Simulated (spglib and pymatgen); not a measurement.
Given:

```yaml
crystal:
  lattice:
    - [3.03939, 1.75479, 11.66868]
    - [-3.03939, 1.75479, 11.66868]
    - [0.00000, -3.50959, 11.66868]
  atoms:
    - { symbol: Ho, position: [0.12956, 0.12956, 0.12956] }
    - { symbol: Ho, position: [0.87044, 0.87044, 0.87044] }
    - { symbol: Ho, position: [0.40030, 0.40030, 0.40030] }
    - { symbol: Ho, position: [0.59970, 0.59970, 0.59970] }
    - { symbol: Ho, position: [0.00000, 0.00000, 0.00000] }
    - { symbol: Ga, position: [0.44222, 0.87814, 0.87814] }
    - { symbol: Ga, position: [0.55778, 0.12186, 0.12186] }
    - { symbol: Ga, position: [0.87814, 0.44222, 0.87814] }
    - { symbol: Ga, position: [0.12186, 0.55778, 0.12186] }
    - { symbol: Ga, position: [0.87814, 0.87814, 0.44222] }
    - { symbol: Ga, position: [0.12186, 0.12186, 0.55778] }
    - { symbol: Ga, position: [0.13072, 0.63597, 0.63597] }
    - { symbol: Ga, position: [0.86928, 0.36403, 0.36403] }
    - { symbol: Ga, position: [0.63597, 0.13072, 0.63597] }
    - { symbol: Ga, position: [0.36403, 0.86928, 0.36403] }
    - { symbol: Ga, position: [0.63597, 0.63597, 0.13072] }
    - { symbol: Ga, position: [0.36403, 0.36403, 0.86928] }
    - { symbol: Ga, position: [0.50000, 0.50000, 0.00000] }
    - { symbol: Ga, position: [0.00000, 0.50000, 0.50000] }
    - { symbol: Ga, position: [0.50000, 0.00000, 0.50000] }
```

**Question.** Reduce this cell to its standard setting and name the space group.

**Answer.** Trigonal, point group -3m, Pearson symbol hR20; the primitive cell holds 20 atoms. Sites, in one of the equivalent choices of origin:

Space group R-3m, hexagonal axes (No. 166); a = b = 6.0788 Å, c = 35.0060 Å, α = β = 90.00°, γ = 120.00°

| atom | site | symmetry | x | y | z |
|---|---|---|---|---|---|
| Ho | 6c | 3m | 0.0000 | 0.0000 | 0.1296 |
| Ho | 6c | 3m | 0.0000 | 0.0000 | 0.4003 |
| Ho | 3a | -3m | 0.0000 | 0.0000 | 0.0000 |
| Ga | 18h | .m | 0.3761 | 0.1880 | 0.0662 |
| Ga | 18h | .m | 0.5017 | 0.0035 | 0.1342 |
| Ga | 9e | .2/m | 0.0000 | 0.5000 | 0.0000 |

Structure: Materials Project mp-973850, relaxed with DFT. By spglib and pymatgen, symprec 0.01 Å.
